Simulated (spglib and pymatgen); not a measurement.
**Dy$_{3}$CuGeS$_{7}$ in P6₃**

```cif
data_Cu2Dy6Ge2S14
_chemical_formula_sum 'Dy6 Cu2 Ge2 S14'
_space_group_name_H-M_alt 'P63'
_space_group_IT_number 173
_space_group_name_Hall 'P 6c'
_cell_length_a 9.88427
_cell_length_b 9.88427
_cell_length_c 5.81479
_cell_angle_alpha 90.000
_cell_angle_beta 90.000
_cell_angle_gamma 120.000
loop_
_atom_site_label
_atom_site_type_symbol
_atom_site_symmetry_multiplicity
_atom_site_Wyckoff_symbol
_atom_site_fract_x
_atom_site_fract_y
_atom_site_fract_z
_atom_site_occupancy
Dy1 Dy 6 c 0.35696 0.13106 0.25414 1
Cu1 Cu 2 a 0.00000 0.00000 0.19572 1
Ge1 Ge 2 b 0.33333 0.66667 0.33620 1
S1 S 6 c 0.09849 0.51832 0.49901 1
S2 S 6 c 0.16097 0.25897 0.21690 1
S3 S 2 b 0.66667 0.33333 0.45721 1
```

Question: Which tensor components does the point group allow?

Answer: 
| Quantity | Value |
|---|---|
| Point group | 6 |
| Centre of inversion | no |
| Chiral (Sohncke) group | yes |
| Spontaneous polarisation | allowed, components z |
| Dielectric tensor | 2 independent; non-zero ε11, ε22, ε33 |
| Piezoelectric tensor | 4 independent; non-zero d14, d15, d24, d25, d31, d32, d33 |
| Elastic tensor | 5 independent; non-zero C11, C12, C13, C22, C23, C33, C44, C55, C66 |

(Cartesian frame: a along x, b in the xy plane; Voigt indices.)

Coordinates from mp-558740 of the Materials Project (computed, not measured). (spglib and pymatgen; tolerance 0.01 Å.)
